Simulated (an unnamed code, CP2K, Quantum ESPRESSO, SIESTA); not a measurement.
# Code comparison for Tc3Pt (P1, 4 atoms in the cell)

Self-consistent single point.

```yaml
crystal:
  lattice:
    - [2.76231, 0.00000, 0.00000]
    - [-1.38115, 2.39223, 0.00000]
    - [0.00000, 0.00000, 8.95574]
  atoms:
    - { symbol: Tc, position: [0.01807, 0.00721, 0.00037] }
    - { symbol: Tc, position: [0.32258, 0.65382, 0.75791] }
    - { symbol: Tc, position: [0.32420, 0.66965, 0.23554] }
    - { symbol: Pt, position: [0.00182, 0.00265, 0.50617] }
```

Shared settings, as the unnamed code writes them: kpoints.mp_grid.grid = 8 8 2; scf.occupations.method = fermi_dirac; scf.occupations.width = 0.1 eV. Potentials and cutoffs stand in the table.

```json
[
 {"code": "unnamed code", "model": "LDA (PW92), PAW files", "pressure (GPa)": "-15.49", "largest force (eV/Å)": "0.804", "cutoff": "default"},
 {"code": "Quantum ESPRESSO", "model": "LDA (PZ), GBRV 1.5 ultrasoft (LDA) pseudopotentials", "pressure (GPa)": "-15.98", "largest force (eV/Å)": "0.816", "cutoff": "40 Ry"},
 {"code": "CP2K", "model": "LDA (Pade form), GPW, DZVP-MOLOPT-SR-GTH basis, GTH-PADE potentials (GTH_POTENTIALS)", "pressure (GPa)": "-19.38", "largest force (eV/Å)": "1.207", "cutoff": "grid 500 Ry"},
 {"code": "SIESTA", "model": "LDA PW92, numerical atomic orbitals DZP, PseudoDojo LDA standard norm-conserving potentials (rewritten from UPF to PSML)", "pressure (GPa)": "-12.86", "largest force (eV/Å)": "1.122", "cutoff": "grid 400 Ry"}
]
```

Size of the force on each atom (eV/Å): Sizes of forces hide their directions.

```
code                Tc1    Tc2    Tc3    Pt4
----------------  -----  -----  -----  -----
unnamed           0.212  0.230  0.804  0.496
Quantum ESPRESSO  0.215  0.236  0.816  0.497
CP2K              0.238  0.623  1.207  0.426
SIESTA            0.336  0.230  1.122  0.688
```

On the unnamed code's run: spin-orbit coupling is off. Spin polarisation is off.

The spread over the programs that give each value: pressure within 6.52 GPa; largest force within 0.403 eV/Å.

CP2K and SIESTA use small atom-centred bases, whose incompleteness enters pressures, forces and empty levels differently from a plane-wave cutoff. The unnamed code's pressure is given at a fixed set of plane waves, as the other plane-wave codes print theirs; with its correction for the finite basis it is -15.43 GPa. The same LDA comes in different parametrisations, which differ slightly. In the pressure, CP2K (by 3.65) and SIESTA (by 2.87) lie more than 1 GPa from the median of the plane-wave programs. In the force vectors, CP2K (by 0.446) and SIESTA (by 0.315) lie more than 0.08 eV/Å from the median of the plane-wave programs.

The shared mesh is coarse (it stands for a supercell whose shortest vector is 18 Å), so the values are not converged in it.

The starting cell comes from a database of computed structures (which also holds hypothetical and non-ambient phases and stackings), without a prior relaxation at this level. Its atoms were displaced at random from the sites of space group no. 187.

Keys are those of the unnamed code.
